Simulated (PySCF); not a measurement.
Gas-phase reaction: SnH2 + Cl ⇌ SnHCl + H

Energies from PySCF, thermal terms from the rigid-rotor harmonic-oscillator model, ideal gas at 1 bar. † marks an energy on the PBE0/def2-TZVP geometry and frequencies. MP2 and CCSD(T) freeze the core. Open shells (unrestricted): Cl (multiplicity 2), H (multiplicity 2); the rest are closed-shell singlets. Spin-orbit splitting is ignored; it lowers the true energy and changes the entropy of Cl. Sn: scalar-relativistic def2 core potential, no spin-orbit coupling. SnH2, SnHCl: computed as isolated molecules; such fragments, hydroxides, amides, oligomers or adducts are transient or little studied in the gas. MP2 isn't extrapolated to the basis-set limit. CCSD(T) isn't extrapolated to the basis-set limit.

```json
[
 {"level": "BLYP/def2-TZVP†", "ΔH°(298 K), kJ": "-116"},
 {"level": "CCSD(T)/def2-SVP†", "ΔH°(298 K), kJ": "[?]"},
 {"level": "CCSD(T)/def2-TZVPP†", "ΔH°(298 K), kJ": "-107"},
 {"level": "HF/def2-TZVP†", "ΔH°(298 K), kJ": "-92"},
 {"level": "MP2/def2-SVP†", "ΔH°(298 K), kJ": "-118"},
 {"level": "PBE/def2-TZVP†", "ΔH°(298 K), kJ": "[?]"},
 {"level": "PBE0/def2-QZVP†", "ΔH°(298 K), kJ": "[?]"},
 {"level": "PBE0/def2-SVP†", "ΔH°(298 K), kJ": "[?]"},
 {"level": "r2SCAN/def2-TZVP†", "ΔH°(298 K), kJ": "-134"}
]
```

Some entries are withheld; supply them.


- CCSD(T)/def2-SVP†, ΔH°(298 K), kJ: -91
- PBE/def2-TZVP†, ΔH°(298 K), kJ: -142
- PBE0/def2-QZVP†, ΔH°(298 K), kJ: -132
- PBE0/def2-SVP†, ΔH°(298 K), kJ: -126
